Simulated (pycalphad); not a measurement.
**Phase fractions of Ti-78.28Ta (wt.%)**

CALPHAD calculation (pycalphad, COST 507 light-alloy database (1999)), 1 atm. The database dates from 1999; later assessments differ in places, in temperatures and in the compounds included. Amounts are mole fractions of atoms. Kinetics are ignored, which matters at the lower temperatures.

```tsv
T (°C)	liquid	bcc	hcp
2327	1.000	-	-
2127	(withheld)	(withheld)	-
627	-	1.000	-
427	-	(withheld)	(withheld)
227	-	0.512	0.488
```

Fill in the missing entries.


- 2127, liquid: 0.462
- 2127, bcc: 0.538
- 427, bcc: 0.592
- 427, hcp: 0.408
